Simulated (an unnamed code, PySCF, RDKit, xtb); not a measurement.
AsH3 (SMILES [AsH3]) and C3H8 (SMILES CCC) are pulled apart as rigid monomers along the line of their centres of mass, from the B3LYP-D3(BJ)/def2-TZVP minimum. Starting geometry (charge 0, multiplicity 1):
```xyz
15

As    -0.33782    -0.14149    -0.37312
H      0.04430     0.01413    -1.84203
H      0.72880    -1.20704    -0.14916
H      0.60854     0.97519     0.05119
C      0.65054    -0.83347     4.66507
C      0.16120    -0.27492     3.33162
C     -0.68387     0.98551     3.49171
H      1.25285    -1.73333     4.52664
H      1.26291    -0.10025     5.19592
H     -0.19026    -1.09101     5.31394
H     -0.42209    -1.03917     2.80939
H      1.02205    -0.05789     2.69219
H     -1.03147     1.36087     2.52770
H     -1.56412     0.79018     4.10910
H     -0.11248     1.78180     3.97517
```

Interaction energies with rigid monomers; basis-set methods are counterpoise corrected unless marked otherwise.

Rows in 3-21G, 6-31G* carry no dispersion term and start afresh at each structure (6-31G* with six Cartesian d functions); the Pople sets are all-electron and without relativity.

Run with the unnamed code; PySCF for 3-21G rows, 6-31G* rows; RDKit for the force fields; xtb for the GFN methods. Each number belongs to the level named beside it.

```csv
As1···C6 (Å),UFF (kcal/mol),GFN2-xTB (kcal/mol),BP86/6-31G* (no counterpoise) (kcal/mol),B3LYP/3-21G (no counterpoise) (kcal/mol),B3LYP/def2-TZVPPD (kcal/mol)
3.37,0.13,-3.25,2.29,1.11,2.49
3.74,-1.27,-3.37,0.83,-0.22,…
4.30,-0.94,-2.11,0.34,-0.25,0.22
5.23,-0.36,…,0.09,-0.02,0.09
6.73,-0.09,-0.11,0.00,0.00,0.01
```

Task: Some entries are withheld; supply them.

Result: 
- 3.74, B3LYP/def2-TZVPPD (kcal/mol): 0.75
- 5.23, GFN2-xTB (kcal/mol): -0.67
